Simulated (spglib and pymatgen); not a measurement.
Space group Cmmm (No. 65); a = 3.8925 Å, b = 20.8551 Å, c = 3.9226 Å, α = 90.00°, β = 90.00°, γ = 90.00°

| atom | site | symmetry | x | y | z |
|---|---|---|---|---|---|
| Er | 4j | m2m | 0.5000 | 0.1686 | 0.5000 |
| Si | 4i | m2m | 0.0000 | 0.4436 | 0.0000 |
| Si | 4i | m2m | 0.0000 | 0.2177 | 0.0000 |
| Si | 4j | m2m | 0.5000 | 0.4436 | 0.5000 |
| Ni | 4i | m2m | 0.0000 | 0.1107 | 0.0000 |

Problem. List the strongest reflections for Fe Kα radiation (λ = 1.93735 Å).

Solution. Simulated powder pattern, Fe Kα, λ = 1.93735 Å (kinematic, ideal powder, no thermal factors, no anomalous dispersion; the 30 strongest lines at most, above 1 %, up to 2θ = 90°):

| 2θ (°) | d (Å) | I/Imax (%) | hkl |
|---|---|---|---|
| 10.66 | 10.428 | 34 | (020) |
| 21.41 | 5.214 | 29 | (040) |
| 28.59 | 3.923 | 6.2 | (001) |
| 30.60 | 3.671 | 11 | (021) |
| 32.36 | 3.476 | 7.8 | (060) |
| 33.14 | 3.396 | 25 | (130) |
| 39.80 | 2.846 | 19 | (150) |
| 41.42 | 2.739 | 14 | (111) |
| 43.63 | 2.607 | 4.8 | (080) |
| 43.72 | 2.601 | 39 | (061) |
| 44.33 | 2.568 | 100 | (131) |
| 48.34 | 2.366 | 5.2 | (170) |
| 49.74 | 2.303 | 5.5 | (151) |
| 52.99 | 2.171 | 11 | (081) |
| 57.13 | 2.026 | 7.9 | (171) |
| 58.22 | 1.991 | 26 | (190) |
| 59.19 | 1.961 | 19 | (002) |
| 59.70 | 1.946 | 18 | (200) |
| 63.48 | 1.841 | 5.0 | (0 10 1) |
| 63.70 | 1.836 | 3.6 | (042) |
| 64.18 | 1.823 | 3.5 | (240) |
| 69.26 | 1.704 | 3.0 | (1 11 0) |
| 69.55 | 1.698 | 7.0 | (132) |
| 73.72 | 1.615 | 6.7 | (152) |
| 75.13 | 1.589 | 9.1 | (0 12 1) |
| 76.58 | 1.563 | 6.6 | (1 11 1) |
| 76.86 | 1.558 | 16 | (261) |
| 83.89 | 1.449 | 6.1 | (281) |
| 87.78 | 1.397 | 18 | (192) |
| 89.04 | 1.382 | 13 | (202) |

Coordinates from mp-12386 of the Materials Project (computed, not measured). Analysis: spglib and pymatgen, 0.01 Å.
